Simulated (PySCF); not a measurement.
Gas-phase reaction: PH₃ + 2 O₂ → HPO₃ + H₂O

Computed with PySCF and rigid-rotor harmonic-oscillator thermochemistry at 1 bar. † marks an energy on the PBE0/def2-TZVP geometry and frequencies; other levels use their own. 6-31G* has spherical d functions here. Open shells (unrestricted): O₂ (multiplicity 3); the rest are closed-shell singlets. HPO₃: computed as isolated molecules; such fragments, hydroxides, amides, oligomers or adducts are transient or little studied in the gas. The harmonic model lacks anharmonicity and excited electronic states, which grow with temperature; levels with a mode under 35 cm⁻¹ are left out. Internal rotation in HPO₃ is treated as a harmonic vibration of one conformer, which makes the entropy rough.

```
level               ΔE electronic, kJ  ΔH°(298 K), kJ  ΔS°(298 K), J/K  ΔG°(800 K), kJ
------------------  -----------------  --------------  ---------------  --------------
HF/6-31G*                        -658            -629             -154            -507
PBE/def2-TZVP†                   -862            -832             -152            -711
PBE0/def2-QZVP†                  -904            -874             -152            -753
PBE0/def2-SVP†                   -744            -714             -152            -593
LDA/def2-TZVP†                   -974            -944             -152            -823
ωB97M-V/def2-TZVP†               -927            -897             -152            -776
```
ΔH° is lowest at LDA/def2-TZVP† and highest at HF/6-31G*. No reference value is set beside these.
